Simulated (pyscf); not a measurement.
Thermochemistry of product channels of H₂C=N–CH₃ + H• on the doublet surface, in kcal/mol, from CCSD(T)/def2-TZVPP + ΔMP2(QZVPP) energies (ideal gas, 1 atm, RRHO with modes under 100 cm⁻¹ raised to 100, one conformer, R ln 2 for rigid chiral ones). Structures and frequencies: ωB97X-D3(BJ)/def2-SVP in PySCF. Correlated levels are frozen-core, on RHF or UHF. ΔMP2 is the change of the MP2 total energy from the triple- to the quadruple-zeta basis.

```csv
products,ΔE,ΔH(298 K),ΔG(900 K),ΔG(1200 K)
H₃C–CH₂–NH•,-40.0,-35.0,-14.4,-7.2
H₃C–N•–CH₃,-37.9,-33.2,-12.0,[?]
H₂C=N• + CH₄,[?],-31.8,-38.4,-39.8
```

**Question.** What belongs in the gaps?

**Answer.** 
- H₃C–N•–CH₃, ΔG(1200 K): -4.5
- H₂C=N• + CH₄, ΔE: -33.1

These are energies of the channels, which say nothing of barriers. H₂C=N–CH₃ lies 9.1 kcal/mol over its isomer H₃C–CH=NH, and others may lie lower still (electronic energy, ωB97M-D3(BJ)). H₃C–CH₂–NH• lies 8.9 kcal/mol over its isomer H₃C–CH•–NH₂, and others may lie lower still (electronic energy, ωB97M-D3(BJ)). The CCSD(T) − MP2 part came from the unnamed code, without density fitting, on the same reference. A UHF reference is spin-contaminated (<S²> up to 0.95), which harms MP2 most.
